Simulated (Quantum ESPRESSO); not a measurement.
# Converging the plane-wave cutoff: Li2O (I4mm, 3 atoms in the cell)

```
Li2O
1.0
    0.00000     2.29845     2.29845
    2.29845     0.00000     2.29845
    2.29845     2.29845     0.00000
Li O
2 1
Direct
  0.25000   0.25000   0.25000
  0.75000   0.75000   0.75000
  0.01088   0.01088   0.98912
```

Method: LDA (PZ), GBRV 1.5 ultrasoft (LDA) pseudopotentials (plane waves; Quantum ESPRESSO 7.5).

Base settings: ecutwfc = 40 Ry; ecutrho = 200 Ry; occupations = smearing; smearing = fermi-dirac; degauss = 0.00147 Ry; potentials = {Li: li_lda_v1.4.uspp.F.UPF, O: o_lda_v1.2.uspp.F.UPF}; K_POINTS = automatic 7 7 7 0 0 0; conv_thr = 1e-10 Ry.

Moved along: ecutrho.

The second cell is the first with its lattice scaled by 0.98.

The mesh stays at the base's, so the ladder's end is converged at best in this setting alone.

Only quantities that move along the ladder and can be compared are tabulated.

The count of work is k-points × plane waves × bands × iterations; it is no time. 

The starting cell has typed, rounded lattice constants, without a prior relaxation at this level. Its lattice was rescaled by up to half a per cent. One atom was moved a little off its site on purpose. In the base run, with a pressure of about -5 GPa the cell is away from its equilibrium volume at this level.

```tsv
ecutwfc	free energy less the last step's (meV/atom)	energy of the compressed cell less the first (meV/atom)	pressure (GPa)	largest difference of a force vector from the last step's (eV/Å)	gap on the mesh (eV)	count of work / last
14 Ry	7847.13	-86.68	-391.83	0.408	4.252	0.065
16 Ry	4586.23	33.70	-274.28	0.176	4.616	0.087
20 Ry	1485.46	-1.99	-121.25	0.092	5.029	0.099
22 Ry	803.43	-3.40	-76.98	0.059	4.956	0.11
24 Ry	432.87	-10.69	-49.12	0.013	5.024	0.13
32 Ry	24.39	-7.85	-8.99	0.001	5.014	0.23
36 Ry	7.31	-8.30	-5.88	0.000	5.008	0.23
40 Ry	5.13	-8.23	-5.19	0.000	5.007	0.27
44 Ry	4.94	-8.15	-5.22	0.000	5.007	0.37
48 Ry	4.21	-8.21	-5.33	0.000	5.007	0.36
54 Ry	2.74	-8.28	-5.32	0.000	5.007	0.42
70 Ry	1.62	-8.23	-5.19	0.000	5.007	0.62
96 Ry	0.00	-8.25	-5.22	0.000	5.008	1.0
```

Coarsest ecutwfc that holds the pressure within 0.5 GPa of the last step, with all finer ones: 40 Ry, at 0.27 of the last step's count of work; the step before is off by 0.66 GPa.

Coarsest ecutwfc that holds the energy of the compressed cell less the first within 1 meV/atom of the last step, with all finer ones: 32 Ry, at 0.23 of the last step's count of work; the step before is off by 2.4 meV/atom.

Coarsest ecutwfc that holds the gap on the mesh within 0.01 eV of the last step, with all finer ones: 32 Ry, at 0.23 of the last step's count of work; the step before is off by 0.017 eV.

Two neighbours can agree and both be off: 40 Ry and 44 Ry differ by 0.19 meV/atom in the free energy, yet lie about 4.9 meV/atom from the last step.

At the lowest cutoff the pressure lies 387 GPa under the last step's, the usual sign of Pulay stress in an incomplete plane-wave basis.
